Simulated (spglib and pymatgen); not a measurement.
**TmGePd$_{2}$: one structure**

```cif
data_Ge4Pd8Tm4
_chemical_formula_sum 'Tm4 Ge4 Pd8'
_space_group_name_H-M_alt 'Pnma'
_space_group_IT_number 62
_space_group_name_Hall '-P 2ac 2n'
_cell_length_a 7.25403
_cell_length_b 7.07808
_cell_length_c 5.53240
_cell_angle_alpha 90.000
_cell_angle_beta 90.000
_cell_angle_gamma 90.000
loop_
_atom_site_label
_atom_site_type_symbol
_atom_site_symmetry_multiplicity
_atom_site_Wyckoff_symbol
_atom_site_fract_x
_atom_site_fract_y
_atom_site_fract_z
_atom_site_occupancy
Tm1 Tm 4 c 0.02675 0.25000 0.85461 1
Ge1 Ge 4 c 0.38023 0.25000 0.14280 1
Pd1 Pd 8 d 0.18405 0.05122 0.41426 1
```

Problem. Which lines does a powder of this crystal give with Cu Kα radiation (λ = 1.54184 Å)?

Solution. Simulated powder pattern, Cu Kα, λ = 1.54184 Å (kinematic, ideal powder, no thermal factors, no anomalous dispersion; the 30 strongest lines at most, above 1 %, up to 2θ = 90°):

```tsv
2θ (°)	d (Å)	I/Imax (%)	hkl
32.10	2.788	55	(211)
32.47	2.757	41	(121)
34.71	2.585	24	(102)
35.44	2.533	79	(220)
37.03	2.428	100	(112)
39.11	2.303	42	(221)
40.72	2.216	59	(301)
41.04	2.200	8.1	(202)
41.43	2.179	13	(022)
41.61	2.170	18	(031)
42.77	2.114	13	(311)
43.35	2.087	29	(122)
43.53	2.079	39	(131)
45.88	1.978	10	(230)
51.66	1.770	16	(040)
52.52	1.743	15	(132)
53.15	1.723	12	(401)
54.83	1.674	16	(411)
62.27	1.491	12	(223)
64.67	1.441	20	(332)
64.85	1.438	12	(430)
67.75	1.383	8.1	(004)
67.77	1.383	8.3	(341)
69.37	1.355	8.3	(323)
72.45	1.305	13	(521)
73.20	1.293	7.5	(403)
73.88	1.283	8.9	(251)
76.77	1.242	17	(152)
78.85	1.214	8.3	(224)
79.34	1.208	11	(522)
```

Coordinates from mp-1189166 of the Materials Project (computed, not measured). (spglib and pymatgen; tolerance 0.01 Å.)
